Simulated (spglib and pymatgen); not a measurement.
# CePRuO in P4/nmm

Space group P4/nmm, origin choice 1 (No. 129); a = b = 4.021 Å, c = 8.019 Å, α = β = γ = 90.00°

```json
[
 {"atom": "Ce", "site": "2c", "symmetry": "4mm", "x": "0.5000", "y": "0.0000", "z": "0.1509"},
 {"atom": "P", "site": "2c", "symmetry": "4mm", "x": "0.0000", "y": "0.5000", "z": "0.3529"},
 {"atom": "Ru", "site": "2b", "symmetry": "-4m2", "x": "0.5000", "y": "0.5000", "z": "0.5000"},
 {"atom": "O", "site": "2a", "symmetry": "-4m2", "x": "0.0000", "y": "0.0000", "z": "0.0000"}
]
```

Problem. Decompose the zone-centre vibrations into irreducible representations and say which are IR or Raman active.

Solution. Point group 4/mmm, 8 atoms in the primitive cell, 24 modes. Γ = 2A1g + 2B1g + 4Eg + 4A2u + 4Eu. Acoustic: A2u + Eu. IR active: 3A2u + 3Eu. Raman active: 2A1g + 2B1g + 4Eg. Silent: none. (Labels as in phonopy's character tables, standard setting.)

Coordinates from mp-21372 of the Materials Project (computed, not measured). (spglib and pymatgen; tolerance 0.01 Å.)
